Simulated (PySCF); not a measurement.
Gas-phase reaction: CH₂CF₂ + 2 HF → 2 CH₂F₂

Energies from PySCF, thermal terms from the rigid-rotor harmonic-oscillator model, ideal gas at 1 bar. † marks an energy on the PBE0/def2-TZVP geometry and frequencies; other levels use their own. MP2 freezes the core. 6-31G* has spherical d functions here. All species are closed-shell singlets. B3LYP is the form with VWN-RPA correlation. MP2 isn't extrapolated to the basis-set limit.

ωB97X-V/def2-TZVP† gives ΔH°(298 K) = -48 kJ.

What do M06-2X/def2-TZVP†, MP2/def2-TZVPP†, B3LYP/6-31G* give?

M06-2X/def2-TZVP†: -34 kJ; MP2/def2-TZVPP†: -6 kJ; B3LYP/6-31G*: -108 kJ. For scale, ΔH°(298 K) is -48 kJ at this level, -31 kJ at ωB97M-V/def2-TZVP†, and runs from -135 to -6 kJ over the 20 levels computed.
